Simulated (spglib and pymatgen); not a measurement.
Film: ErB2Os, Pnma (No. 62), a = 5.8411 Å, b = 5.2728 Å, c = 6.3295 Å, α = β = γ = 90.00°.

Substrate: ZnO, P6₃mc (No. 186), a = b = 3.2373 Å, c = 5.2221 Å, α = β = 90.00°, γ = 120.00°; face (110).

Q: How well do low-index faces of ErB2Os match ZnO (110)? Give a small common cell within about 3 % in length and 1 % in angle.

A: Several could match; the one computed here: lattice matching after Zur and McGill, cells up to 250 Å², about 3 % in length and 1 % in angle, strain as put on the film; geometry alone, chemistry at the interface ignored.

```json
[
 {"film face": "(100)", "film meshes": "7", "substrate meshes": "8", "area (Å²)": "234.3", "side 1 (Å)": "5.22", "side 2 (Å)": "44.86", "angle (°)": "90.0", "strain 1 (%)": "-1.0", "strain 2 (%)": "+1.2"},
 {"film face": "(010)", "film meshes": "none", "substrate meshes": "–", "area (Å²)": "–", "side 1 (Å)": "–", "side 2 (Å)": "–", "angle (°)": "–", "strain 1 (%)": "–", "strain 2 (%)": "–"},
 {"film face": "(001)", "film meshes": "none", "substrate meshes": "–", "area (Å²)": "–", "side 1 (Å)": "–", "side 2 (Å)": "–", "angle (°)": "–", "strain 1 (%)": "–", "strain 2 (%)": "–"},
 {"film face": "(110)", "film meshes": "none", "substrate meshes": "–", "area (Å²)": "–", "side 1 (Å)": "–", "side 2 (Å)": "–", "angle (°)": "–", "strain 1 (%)": "–", "strain 2 (%)": "–"}
]
```

ZnO: Structure: Materials Project mp-2133, relaxed with DFT.

Structure: Materials Project mp-1189333, relaxed with DFT. (spglib and pymatgen; tolerance 0.01 Å.)
